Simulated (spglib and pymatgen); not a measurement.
Simulated powder pattern, Cu Kα1, λ = 1.54056 Å (kinematic, ideal powder, no thermal factors, no anomalous dispersion; the 14 strongest lines at most, above 1 %, up to 2θ = 90°):

```json
[
 {"2θ (°)": "23.53", "I/Imax (%)": "22"},
 {"2θ (°)": "29.17", "I/Imax (%)": "41"},
 {"2θ (°)": "33.73", "I/Imax (%)": "24"},
 {"2θ (°)": "35.67", "I/Imax (%)": "73"},
 {"2θ (°)": "39.57", "I/Imax (%)": "100"},
 {"2θ (°)": "39.95", "I/Imax (%)": "71"},
 {"2θ (°)": "45.02", "I/Imax (%)": "32"},
 {"2θ (°)": "54.40", "I/Imax (%)": "16"},
 {"2θ (°)": "64.01", "I/Imax (%)": "22"},
 {"2θ (°)": "64.27", "I/Imax (%)": "18"},
 {"2θ (°)": "70.44", "I/Imax (%)": "17"},
 {"2θ (°)": "70.95", "I/Imax (%)": "28"},
 {"2θ (°)": "81.53", "I/Imax (%)": "14"},
 {"2θ (°)": "84.18", "I/Imax (%)": "14"}
]
```

Pick the candidate that matches the pattern.
A. Dy4Ge6Rh7, Im-3m (No. 229), a = b = c = 8.3448 Å, α = β = γ = 90.00°
B. Dy(BRh)4, P4₂/nmc, origin choice 1 (No. 137), a = b = 5.3426 Å, c = 7.4625 Å, α = β = γ = 90.00°
C. DyRhO3, Pnma (No. 62), a = 5.7560 Å, b = 7.5733 Å, c = 5.2185 Å, α = β = γ = 90.00°
D. Tb2(B2Rh3)3, P6/mmm (No. 191), a = b = 5.5718 Å, c = 8.5262 Å, α = β = 90.00°, γ = 120.00°

B, Dy(BRh)4, P4₂/nmc, origin choice 1 (No. 137), a = b = 5.3426 Å, c = 7.4625 Å, α = β = γ = 90.00°

Other candidates: Tb2(B2Rh3)3, DFT-relaxed, Materials Project mp-1217714; Dy4Ge6Rh7, DFT-relaxed, Materials Project mp-1181515; DyRhO3, DFT-relaxed, Materials Project mp-1212884.

Coordinates from mp-1105740 of the Materials Project (computed, not measured). By spglib and pymatgen, symprec 0.01 Å.
